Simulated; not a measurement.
Input and output of a self-consistent single point for the (100) slab of AlB2 (cut from a parent of space group no. 191; 9 atoms in the cell) (unnamed code).

Method of the run: PBEsol, default PAW files made with PBE (plane waves; the unnamed code).

```xyz
9
Lattice="3.0010 0.0000 0.0000 0.0000 3.2502 0.0000 0.0000 0.0000 20.9304" Properties=species:S:1:pos:R:3 pbc="T T T"
Al     0.7502     0.0000     7.8663
B      2.2507     1.6251     7.0000
B      2.2507     1.6251     8.7326
Al     2.2507     0.0000    10.4652
B      0.7502     1.6251     9.5989
B      0.7502     1.6251    11.3315
Al     0.7502     0.0000    13.0641
B      2.2507     1.6251    12.1978
B      2.2507     1.6251    13.9304
```

Reference input (self-consistent single point, DFT, PBEsol, plane waves, default PAW files made with PBE): basis.ecutwfc = 30.9 Ry; kpoints.mp_grid.grid = 10 9 1; hamiltonian.xc = pbesol; hamiltonian.pseudopotentials = {kind: paw} (the program's default PAW files); scf.occupations.method = gaussian; scf.occupations.width = 0.0073 Ry. This run's input differs from it in these lines:

Input for the unnamed code:
```diff
@@ -16,3 +16,3 @@
 basis:
-  ecutwfc: 30.9 Ry
+  ecutwfc: 26.1 Ry
 kpoints:
```

Log, with long lists cut:

```
SCF iter   1: F=—  HF=-2484.792433 eV  |F-HF|=—  |Δ(HF+E_count)|=         —  Δρ=3.89e-3  dr2=6.38e-2  ethr=1.77e-3  ⟨swp⟩=8.9  Hψ=4928  notcnv=0  defer=4
all-band conjugate gradients solve this SCF's bands
preconditioner: auto → LDOS
SCF iter   2: F=—  HF=-2484.784258 eV  |F-HF|=—  |Δ(HF+E_count)|=   8.17e-3  Δρ=1.69e-3  dr2=3.13e-2  ethr=2.36e-4  ⟨swp⟩=2.6  Hψ=1527  notcnv=0  defer=89
   [... lines left out ...]
SCF iter   4: F=—  HF=-2484.780222 eV  |F-HF|=—  |Δ(HF+E_count)|=   1.12e-4  Δρ=1.66e-4  dr2=2.02e-4  ethr=4.31e-6  ⟨swp⟩=3.2  Hψ=1287  notcnv=0  defer=89
SCF iter   5: F=—  HF=-2484.780185 eV  |F-HF|=—  |Δ(HF+E_count)|=   3.71e-5  Δρ=4.28e-5  dr2=1.16e-5  ethr=7.48e-7  ⟨swp⟩=2.4  Hψ=922  notcnv=0  defer=89
SCF iter   6: F=—  HF=-2484.780276 eV  |F-HF|=—  |Δ(HF+E_count)|=   9.11e-5  Δρ=7.27e-6  dr2=2.13e-7  ethr=4.31e-8  ⟨swp⟩=2.4  Hψ=1074  notcnv=0  defer=80
SCF iter   7: F=-2484.780277 eV  HF=-2484.780277 eV  |F-HF|=5.39e-9  |Δ(HF+E_count)|=   2.79e-7  Δρ=1.67e-6  dr2=1.33e-8  ethr=3.70e-10  ⟨swp⟩=14.7  Hψ=4507  notcnv=0
SCF 1 converged in 7 iterations: F = -2484.780277 eV  dr2 = 1.33e-8
Free energy (F): -2484.780277 eV
Internal energy: -2484.771134 eV  (E = F + TS)
E sigma→0 (E₀):  -2484.775706 eV
Entropy (-TS):   -0.009142 eV (-1.016 meV/atom)
Fermi energy:    0.569714 eV
--- Forces (eV/Å), atoms counted from 1 ---
  atom   1  Al     0.00000000     0.00000000    -1.78247242
  atom   2  B      0.00000000     0.00000000     1.18861587
  atom   3  B      0.00000000     0.00000000    -0.20954017
  atom   4  Al     0.00000000     0.00000000     0.00000000
  atom   5  B      0.00000000     0.00000000     0.40259435
  atom   6  B      0.00000000     0.00000000    -0.40259435
  atom   7  Al     0.00000000     0.00000000     1.78247242
  atom   8  B      0.00000000     0.00000000     0.20954017
  atom   9  B      0.00000000     0.00000000    -1.18861587
--- Stress (GPa, compression-positive) ---
       -5.885986       0.000000       0.000000
        0.000000      -4.752898       0.000000
        0.000000       0.000000       0.827730
  P = ⅓ Tr σ = -3.2704 GPa (-32.704 kbar)
  The stress holds the Pulay correction. Without it, at fixed plane waves, as pw.x and ABINIT print it: P = -3.7126 GPa
```

The run converged in 7 iterations. Against the reference run the free energy goes up by 7.8 meV/atom and the largest force moves little (1.781 to 1.782 eV/Å).

The starting cell has typed, rounded lattice constants, without a prior relaxation at this level. The slab is cut from that crystal, and its faces are unrelaxed. Its lattice was rescaled by up to half a per cent. Spin polarisation is off, though cut faces can carry moments; the slab shows no gap. Forces in this geometry exceed 1 eV/Å. The cutoff lies below the one recommended for these files.
